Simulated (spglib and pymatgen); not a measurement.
BPO4: trigonal, a = 4.4610 Å, b = 4.4610 Å, c = 9.9120 Å, α = 90.00°, β = 90.00°, γ = 120.00°.

### Question
Compute d for (3 -1 1) and (2 -2 3) and their interplanar angle.

### Answer
d(3 -1 1) = 1.445 Å, d(2 -2 3) = 1.668 Å, angle between normals 44.0°; both lie in the zone [-1 -7 -4].

### Question
Compute d for (1 -1 2) and (0 3 -1) and their interplanar angle.

### Answer
d(1 -1 2) = 3.047 Å, d(0 3 -1) = 1.277 Å, angle between normals 118.1°; both lie in the zone [-5 1 3].

### Question
Compute d for (-1 -1 3) and (-2 1 2) and their interplanar angle.

### Answer
d(-1 -1 3) = 1.849 Å, d(-2 1 2) = 2.034 Å, angle between normals 52.6°; both lie in the zone [-5 -4 -3].

Structure: Materials Project mp-11653, relaxed with DFT. Analysis: spglib and pymatgen, 0.01 Å.
